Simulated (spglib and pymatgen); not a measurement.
# Te$_{4}$Mo$_{3}$: a form to analyse

```cif
data_Mo18Te24
_chemical_formula_sum 'Te24 Mo18'
_space_group_name_H-M_alt 'R-3 :H'
_space_group_IT_number 148
_space_group_name_Hall '-R 3'
_cell_length_a 10.35836
_cell_length_b 10.35836
_cell_length_c 11.94713
_cell_angle_alpha 90.000
_cell_angle_beta 90.000
_cell_angle_gamma 120.000
loop_
_atom_site_label
_atom_site_type_symbol
_atom_site_symmetry_multiplicity
_atom_site_Wyckoff_symbol
_atom_site_fract_x
_atom_site_fract_y
_atom_site_fract_z
_atom_site_occupancy
Te1 Te 6 c 0.00000 0.00000 0.28409 1
Te2 Te 18 f 0.02951 0.32488 0.08692 1
Mo1 Mo 18 f 0.15567 0.14192 0.09491 1
```

Question: Compute the powder pattern for Cu Kα radiation (λ = 1.54184 Å).

Answer: Simulated powder pattern, Cu Kα, λ = 1.54184 Å (kinematic, ideal powder, no thermal factors, no anomalous dispersion; the 30 strongest lines at most, above 1 %, up to 2θ = 90°):

```tsv
2θ (°)	d (Å)	I/Imax (%)	hkl
12.34	7.174	100	(1 0 -1 1)
24.82	3.587	22	(2 0 -2 2)
27.34	3.262	8.2	(2 1 -3 1)+(3 -1 -2 1)
28.27	3.157	66	(2 -1 -1 3)+(1 1 -2 3)
29.88	2.990	56	(3 0 -3 0)
30.31	2.949	30	(3 -2 -1 2)+(1 2 -3 2)
34.64	2.590	7.7	(2 2 -4 0)
36.90	2.436	37	(4 -3 -1 1)+(1 3 -4 1)
39.01	2.309	25	(0 1 -1 5)
39.23	2.297	11	(4 -1 -3 2)+(3 1 -4 2)
40.24	2.241	11	(2 1 -3 4)+(3 -1 -2 4)
41.60	2.171	94	(2 2 -4 3)+(4 -2 -2 3)
44.68	2.028	13	(5 -2 -3 1)+(3 2 -5 1)
45.56	1.991	21	(0006)
46.68	1.946	43	(5 -3 -2 2)+(2 3 -5 2)
52.06	1.757	8.0	(5 -1 -4 3)+(5 -4 -1 3)
53.31	1.718	7.1	(5 0 -5 2)
54.12	1.695	24	(3 2 -5 4)+(5 -2 -3 4)
55.44	1.657	11	(3 0 -3 6)+(0 3 -3 6)
58.47	1.579	9.4	(4 -2 -2 6)+(2 2 -4 6)
62.08	1.495	16	(6 0 -6 0)
66.43	1.407	11	(4 -3 -1 7)+(1 3 -4 7)
69.11	1.359	9.5	(1 6 -7 1)+(7 -6 -1 1)
71.86	1.314	6.0	(5 -2 -3 7)+(3 2 -5 7)
75.94	1.253	13	(5 3 -8 2)+(8 -3 -5 2)
80.30	1.196	9.7	(6 0 -6 6)+(0 6 -6 6)
80.99	1.187	12	(7 -1 -6 5)+(6 1 -7 5)
81.48	1.181	13	(2 2 -4 9)+(4 -2 -2 9)
81.78	1.178	10	(8 -5 -3 4)+(3 5 -8 4)
84.80	1.143	7.2	(5 4 -9 1)+(9 -4 -5 1)
```

Coordinates from mp-8601 of the Materials Project (computed, not measured). Analysis: spglib and pymatgen, 0.01 Å.
